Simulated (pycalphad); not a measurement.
Effect of Cu content in Mg-Al-Cu

Source of the numbers: pycalphad with the COST 507 light-alloy database (1999); pressure 1 atm. The database dates from 1999; later assessments differ in places, in temperatures and in the compounds included. Phase fractions are per mole of atoms.

```json
[
 {"alloy": "Mg-1.13Al-0.08Cu (at.%)", "liquidus (°C)": "…", "first solid": "HCP_A3", "solidus (°C)": "528", "phases at 177 °C": "…"},
 {"alloy": "Mg-1.13Al-0.3Cu (at.%)", "liquidus (°C)": "641", "first solid": "HCP_A3", "solidus (°C)": "528", "phases at 177 °C": "HCP_A3 0.98, QPHASE 0.02"},
 {"alloy": "Mg-1.13Al-0.6Cu (at.%)", "liquidus (°C)": "639", "first solid": "HCP_A3", "solidus (°C)": "527", "phases at 177 °C": "HCP_A3 0.98, LAVES_C36 0.02, QPHASE under 0.01"},
 {"alloy": "Mg-1.13Al-0.9Cu (at.%)", "liquidus (°C)": "636", "first solid": "HCP_A3", "solidus (°C)": "525", "phases at 177 °C": "HCP_A3 0.97, LAVES_C36 0.03"},
 {"alloy": "Mg-1.13Al-1.2Cu (at.%)", "liquidus (°C)": "634", "first solid": "HCP_A3", "solidus (°C)": "521", "phases at 177 °C": "HCP_A3 0.97, LAVES_C36 0.03"}
]
```

Problem. Some entries are withheld; supply them.

Solution. 
- Mg-1.13Al-0.08Cu (at.%), liquidus (°C): 643
- Mg-1.13Al-0.08Cu (at.%), phases at 177 °C: HCP_A3 1.00, QPHASE under 0.01

Database names, with the compositions (at.%) that they take in these runs: LAVES_C36: Al 31-36 Cu 31-36 Mg 33; QPHASE: Al 44 Mg 38 Cu 19. HCP_A3 is hcp.
